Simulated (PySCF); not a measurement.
Gas-phase reaction: 3 GeF2 + Br2 ⇌ GeBr2 + 2 GeF3

Energies from PySCF, thermal terms from the rigid-rotor harmonic-oscillator model, ideal gas at 1 bar. † marks an energy on the PBE0/def2-TZVP geometry and frequencies. MP2 and CCSD(T) freeze the core. Open shells (unrestricted): GeF3 (multiplicity 2); the rest are closed-shell singlets. Br, Ge: all electrons, no relativistic terms. GeF3: computed as isolated molecules; such fragments, hydroxides, amides, oligomers or adducts are transient or little studied in the gas. MP2 isn't extrapolated to the basis-set limit; its ΔH°(298 K) is -77.9 kJ in def2-SVP and -66.0 kJ in def2-TZVPP. CCSD(T) isn't extrapolated to the basis-set limit; its ΔH°(298 K) is -37.1 kJ in def2-SVP and -39.0 kJ in def2-TZVPP. The harmonic model lacks anharmonicity and excited electronic states, which grow with temperature; levels with a mode under 35 cm⁻¹ are left out. Soft modes under 120 cm⁻¹ make the harmonic entropy rough for GeBr2.

ΔH° and ΔS° at 298 K: CCSD(T)/def2-TZVPP† -39 kJ, -140 J/K; HF/def2-TZVP† -110 kJ, -140 J/K; MP2/def2-SVP† -78 kJ, -140 J/K; MP2/def2-TZVPP† -66 kJ, -140 J/K; PBE0/def2-SVP† -51 kJ, -140 J/K.

Task: With the heat capacities included, give log10 K (1 bar) at 500, 1000, 1200, 1400, 1800 K from CCSD(T)/def2-TZVPP†, HF/def2-TZVP†, MP2/def2-SVP†, MP2/def2-TZVPP†, PBE0/def2-SVP†.

Result: 
```
T (K)  CCSD(T)/def2-TZVPP†  HF/def2-TZVP†  MP2/def2-SVP†  MP2/def2-TZVPP†  PBE0/def2-SVP†
-----  -------------------  -------------  -------------  ---------------  --------------
500                   -3.2            4.3            0.9             -0.4            -1.9
1000                  -5.0           -1.3           -3.0             -3.6            -4.4
1200                  -5.3           -2.2           -3.6             -4.1            -4.7
1400                  -5.4           -2.8           -4.0             -4.4            -5.0
1800                  -5.6           -3.6           -4.5             -4.9            -5.3
```
